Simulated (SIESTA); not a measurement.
Input and output of a self-consistent single point for MgB₂ (P1, 3 atoms in the cell) (SIESTA).

Method: GGA PBE, numerical atomic orbitals DZP, PseudoDojo PBE standard norm-conserving potentials (rewritten from UPF to PSML) in SIESTA.

The change in words: atoms moved at random. Reference geometry:
```xyz
3
Lattice="1.5450 -2.6760 0.0000 1.5450 2.6760 0.0000 0.0000 0.0000 3.5200" Properties=species:S:1:pos:R:3 pbc="T T T"
Mg     0.0000     0.0000     0.0000
B      1.5450     0.8920     1.7600
B      1.5450    -0.8920     1.7600
```

Reference input (self-consistent single point, DFT, GGA PBE, numerical atomic orbitals DZP, PseudoDojo PBE standard norm-conserving potentials (rewritten from UPF to PSML)): XC.functional = GGA; XC.authors = PBE; potentials = PseudoDojo PBE standard; PAO.BasisSize = DZP; PAO.EnergyShift = 0.005 Ry; MeshCutoff = 350 Ry; kgrid.MonkhorstPack = 12 12 9; OccupationFunction = FD; ElectronicTemperature = 50 meV; MaxSCFIterations = 150; SCF.Mixer.Method = Pulay; SCF.Mixer.Weight = 0.1. This run's input differs from it in these lines:

```diff
@@ -12,4 +12,4 @@
 %block LatticeVectors
-     0.500000000   -0.866025405    0.000000000
-     0.500000000    0.866025405    0.000000000
+     0.500000000   -0.866025243    0.000000000
+     0.500000000    0.866025243    0.000000000
      0.000000000    0.000000000    1.139158576
@@ -18,5 +18,5 @@
 %block AtomicCoordinatesAndAtomicSpecies
-     0.000000000    0.000000000    0.000000000  1
-     0.333333330    0.666666670    0.500000000  2
-     0.666666670    0.333333330    0.500000000  2
+     0.005498000    0.004093000    0.000862000  1
+     0.323282000    0.652477000    0.496163000  2
+     0.671221000    0.343430000    0.502975000  2
 %endblock AtomicCoordinatesAndAtomicSpecies
```

Output, abridged:

```
        iscf     Eharris(eV)        E_KS(eV)     FreeEng(eV)     dDmax    Ef(eV) dHmax(eV)
   scf:    1    -1757.371622    -1774.188459    -1774.191489  1.278163 -7.116106  7.067634
   scf:    2    -1774.972229    -1774.587653    -1774.591268  0.122911 -6.963564  5.984694
   scf:    3    -1775.960229    -1775.564062    -1775.569236  1.018014 -6.015337  0.438028
   scf:    4    -1775.508723    -1775.537982    -1775.543813  0.089133 -5.932089  0.695580
   scf:    5    -1775.590405    -1775.579480    -1775.583495  0.280773 -6.214068  0.157534
   [... 3 lines left out ...]
   scf:    9    -1775.581782    -1775.581790    -1775.585910  0.003560 -6.163347  0.002199
   scf:   10    -1775.581798    -1775.581795    -1775.585910  0.001375 -6.164860  0.002320
   scf:   11    -1775.581793    -1775.581794    -1775.585911  0.000726 -6.164282  0.000045
   scf:   12    -1775.581794    -1775.581794    -1775.585911  0.000021 -6.164281  0.000028
SCF Convergence by DM+H criterion
max |DM_out - DM_in|         :     0.0000213876
max |H_out - H_in|      (eV) :     0.0000278124
SCF cycle converged after 12 iterations

Using DM_out to compute the final energy and forces

siesta: E_KS(eV) =            -1775.5818

siesta: E_KS - E_eggbox =     -1775.5818

siesta: Atomic forces (eV/Ang):
     1   -0.174252    0.042483   -0.040789
     2    0.489409    0.140235    0.230359
     3   -0.378399   -0.166105   -0.202246
   Tot   -0.063242    0.016613   -0.012677
   Max    0.489409
   Res    0.248946    sqrt( Sum f_i^2 / 3N )
   Max    0.489409    constrained

Stress tensor Voigt[x,y,z,yz,xz,xy] (kbar):      -49.60      -54.02      -16.26        0.24       -0.26        8.74
(Free)E + p*V (eV/cell)    -1774.8600
Target enthalpy (eV/cell)    -1775.5859

   [... lines left out ...]
siesta: FreeEng =     -1775.585911
   [... lines left out ...]
siesta:    -0.030960    0.005456   -0.000164
siesta:     0.005456   -0.033717    0.000150
siesta:    -0.000164    0.000150   -0.010148

siesta: Cell volume =         29.106513 Ang**3

siesta: Pressure (static):
siesta:                Solid            Molecule  Units
siesta:           0.00027165          0.00020488  Ry/Bohr**3
siesta:           0.02494149          0.01881167  eV/Ang**3
siesta:          39.96067160         30.13962122  kBar
```

The run converged in 12 iterations. Against the reference run the free energy rises by 6.8 meV/atom, the pressure goes from 3.62 to 4.00 GPa and the largest force goes from 0.000 to 0.559 eV/Å.

The starting cell has typed, rounded lattice constants, without a prior relaxation at this level. For this run, on top of that: atoms moved at random. Values carry the incompleteness of an atom-centred basis. With a pressure of about 4 GPa the cell is away from its equilibrium volume at this level.

Cost on one core of a shared machine: roughly 40 s.
